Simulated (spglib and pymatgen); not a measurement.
Space group Imma (No. 74); a = 7.9814 Å, b = 11.3570 Å, c = 11.4020 Å, α = β = γ = 90.00°

```json
[
 {"atom": "Rb", "site": "4a", "symmetry": "2/m..", "x": "0.0000", "y": "0.0000", "z": "0.0000"},
 {"atom": "Rb", "site": "4e", "symmetry": "mm2", "x": "0.0000", "y": "0.2500", "z": "0.2788"},
 {"atom": "Pt", "site": "4d", "symmetry": ".2/m.", "x": "0.2500", "y": "0.2500", "z": "0.7500"},
 {"atom": "C", "site": "8i", "symmetry": ".m.", "x": "0.2344", "y": "0.7500", "z": "0.0760"},
 {"atom": "C", "site": "8g", "symmetry": ".2.", "x": "0.2500", "y": "0.5749", "z": "0.2500"},
 {"atom": "N", "site": "8i", "symmetry": ".m.", "x": "0.2224", "y": "0.2500", "z": "0.0268"},
 {"atom": "N", "site": "8g", "symmetry": ".2.", "x": "0.2500", "y": "0.0287", "z": "0.2500"}
]
```

**Question.** Which reflections appear in the electron diffraction pattern down [211]?

**Answer.** one of each Friedel pair, out to 0.62 1/Å (kinematic intensities, thin crystal, no double diffraction; above 0.5 % of the strongest):

```tsv
hkl	g (1/Å)	d (Å)	I (%)
0 1 -1	0.124	8.046	6.4
0 2 -2	0.249	4.023	42
2 -2 -2	0.353	2.833	62
2 -1 -3	0.374	2.675	51
2 -3 -1	0.375	2.670	59
2 0 -4	0.431	2.320	15
2 -4 0	0.432	2.313	9.3
0 4 -4	0.497	2.012	100
2 1 -5	0.513	1.951	33
2 -5 1	0.514	1.945	44
2 2 -6	0.609	1.642	1.2
2 -6 2	0.610	1.638	3.6
0 5 -5	0.621	1.609	3.2
```

Coordinates from mp-1192027 of the Materials Project (computed, not measured). (spglib and pymatgen; tolerance 0.01 Å.)
